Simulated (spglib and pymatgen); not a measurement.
The cell below is in an arbitrary setting: basis, origin, orientation and order of atoms are not standard.

```cif
data_H8I4O16Zn2
_chemical_formula_sum 'H8 I4 O16 Zn2'
_space_group_name_H-M_alt 'P 1'
_space_group_IT_number 1
_cell_length_a 12.78376
_cell_length_b 11.94986
_cell_length_c 8.30753
_cell_angle_alpha 83.664
_cell_angle_beta 121.719
_cell_angle_gamma 148.527
loop_
_space_group_symop_operation_xyz
  'x, y, z'
loop_
_atom_site_label
_atom_site_type_symbol
_atom_site_fract_x
_atom_site_fract_y
_atom_site_fract_z
_atom_site_occupancy
H1 H 0.67274 0.30896 0.41243 1
H2 H 0.23764 0.46946 0.54833 1
H3 H 0.64274 0.77006 0.80983 1
H4 H 0.69094 0.37776 0.01543 1
H5 H 0.00314 0.67596 0.60383 1
H6 H 0.02134 0.74476 0.20683 1
H7 H 0.05134 0.28366 0.80943 1
H8 H 0.45644 0.58426 0.07093 1
I1 I 0.48964 0.94086 0.68103 1
I2 I 0.17754 0.12816 0.42883 1
I3 I 0.51654 0.92556 0.19043 1
I4 I 0.20444 0.11286 0.93823 1
O1 O 0.76604 0.46376 0.50013 1
O2 O 0.29764 0.49896 0.02123 1
O3 O 0.69354 0.69356 0.14113 1
O4 O 0.81564 0.11646 0.98653 1
O5 O 0.87844 0.93726 0.63273 1
O6 O 0.79804 0.30946 0.77493 1
O7 O 0.55744 0.88226 0.42333 1
O8 O 0.28344 0.07596 0.45123 1
O9 O 0.41064 0.97776 0.16803 1
O10 O 0.40444 0.94046 0.80163 1
O11 O 0.13664 0.17146 0.19593 1
O12 O 0.28964 0.11326 0.81763 1
O13 O 0.92804 0.58996 0.11913 1
O14 O 0.89604 0.74426 0.84433 1
O15 O 0.39644 0.55476 0.59803 1
O16 O 0.00054 0.36016 0.47813 1
Zn1 Zn 0.84704 0.52686 0.80963 1
Zn2 Zn 0.34704 0.52686 0.30963 1
```

Problem. What is the symmetry of this crystal? Give space group, standard cell and sites.

Solution. Triclinic, point group -1, Pearson symbol aP30; the primitive cell holds 30 atoms. Sites, in one of the equivalent choices of origin:

Space group P-1 (No. 2); a = 4.990 Å, b = 6.756 Å, c = 10.990 Å, α = 99.10°, β = 91.50°, γ = 91.30°

| atom | site | symmetry | x | y | z |
|---|---|---|---|---|---|
| Zn | 1b | -1 | 0.0000 | 0.0000 | 0.5000 |
| Zn | 1a | -1 | 0.0000 | 0.0000 | 0.0000 |
| H | 2i | 1 | 0.2128 | 0.3619 | 0.0070 |
| H | 2i | 1 | 0.2907 | 0.3481 | 0.5520 |
| H | 2i | 1 | 0.4408 | 0.2229 | 0.0436 |
| H | 2i | 1 | 0.4477 | 0.2045 | 0.4475 |
| I | 2i | 1 | 0.8900 | 0.2887 | 0.2708 |
| I | 2i | 1 | 0.3572 | 0.7712 | 0.2286 |
| O | 2i | 1 | 0.1518 | 0.5654 | 0.1438 |
| O | 2i | 1 | 0.2031 | 0.9857 | 0.1684 |
| O | 2i | 1 | 0.2021 | 0.7917 | 0.3790 |
| O | 2i | 1 | 0.7543 | 0.2052 | 0.1127 |
| O | 2i | 1 | 0.7413 | 0.0967 | 0.3550 |
| O | 2i | 1 | 0.2669 | 0.2390 | 0.4785 |
| O | 2i | 1 | 0.7084 | 0.7715 | 0.0179 |
| O | 2i | 1 | 0.6517 | 0.4850 | 0.3202 |

Coordinates from mp-757256 of the Materials Project (computed, not measured). Worked out with spglib and pymatgen to 0.01 Å.
